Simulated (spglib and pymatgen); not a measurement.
Here is the system:

```yaml
crystal:
  lattice:
    - [7.75545, 0.00000, 0.00000]
    - [0.00000, 7.75545, 0.00000]
    - [0.00000, 0.00000, 7.75545]
  atoms:
    - { symbol: Sr, position: [0.00000, 0.50000, 0.50000] }
    - { symbol: Sr, position: [0.50000, 0.50000, 0.00000] }
    - { symbol: Sr, position: [0.50000, 0.00000, 0.50000] }
    - { symbol: Sr, position: [0.00000, 0.00000, 0.00000] }
    - { symbol: N, position: [0.34198, 0.34198, 0.34198] }
    - { symbol: N, position: [0.65802, 0.65802, 0.65802] }
    - { symbol: N, position: [0.15802, 0.65802, 0.84198] }
    - { symbol: N, position: [0.84198, 0.34198, 0.15802] }
    - { symbol: N, position: [0.84198, 0.15802, 0.65802] }
    - { symbol: N, position: [0.15802, 0.84198, 0.34198] }
    - { symbol: N, position: [0.65802, 0.84198, 0.15802] }
    - { symbol: N, position: [0.34198, 0.15802, 0.84198] }
    - { symbol: O, position: [0.77091, 0.28061, 0.02556] }
    - { symbol: O, position: [0.22909, 0.71939, 0.97444] }
    - { symbol: O, position: [0.72909, 0.71939, 0.52556] }
    - { symbol: O, position: [0.27091, 0.28061, 0.47444] }
    - { symbol: O, position: [0.27091, 0.21939, 0.97444] }
    - { symbol: O, position: [0.72909, 0.78061, 0.02556] }
    - { symbol: O, position: [0.22909, 0.78061, 0.47444] }
    - { symbol: O, position: [0.77091, 0.21939, 0.52556] }
    - { symbol: O, position: [0.02556, 0.77091, 0.28061] }
    - { symbol: O, position: [0.97444, 0.22909, 0.71939] }
    - { symbol: O, position: [0.52556, 0.72909, 0.71939] }
    - { symbol: O, position: [0.47444, 0.27091, 0.28061] }
    - { symbol: O, position: [0.97444, 0.27091, 0.21939] }
    - { symbol: O, position: [0.02556, 0.72909, 0.78061] }
    - { symbol: O, position: [0.47444, 0.22909, 0.78061] }
    - { symbol: O, position: [0.52556, 0.77091, 0.21939] }
    - { symbol: O, position: [0.28061, 0.02556, 0.77091] }
    - { symbol: O, position: [0.71939, 0.97444, 0.22909] }
    - { symbol: O, position: [0.71939, 0.52556, 0.72909] }
    - { symbol: O, position: [0.28061, 0.47444, 0.27091] }
    - { symbol: O, position: [0.21939, 0.97444, 0.27091] }
    - { symbol: O, position: [0.78061, 0.02556, 0.72909] }
    - { symbol: O, position: [0.78061, 0.47444, 0.22909] }
    - { symbol: O, position: [0.21939, 0.52556, 0.77091] }
```

### Question
Find the space group, the conventional cell and the occupied Wyckoff positions.

### Answer
Cubic, point group m-3, Pearson symbol cP36; the primitive cell holds 36 atoms. Sites, in one of the equivalent choices of origin:

Space group Pa-3 (No. 205); a = b = c = 7.755 Å, α = β = γ = 90.00°

| atom | site | symmetry | x | y | z |
|---|---|---|---|---|---|
| Sr | 4a | .-3. | 0.0000 | 0.0000 | 0.0000 |
| N | 8c | .3. | 0.3420 | 0.3420 | 0.3420 |
| O | 24d | 1 | 0.2709 | 0.2806 | 0.4744 |

Structure: Materials Project mp-4157, relaxed with DFT. By spglib and pymatgen, symprec 0.01 Å.
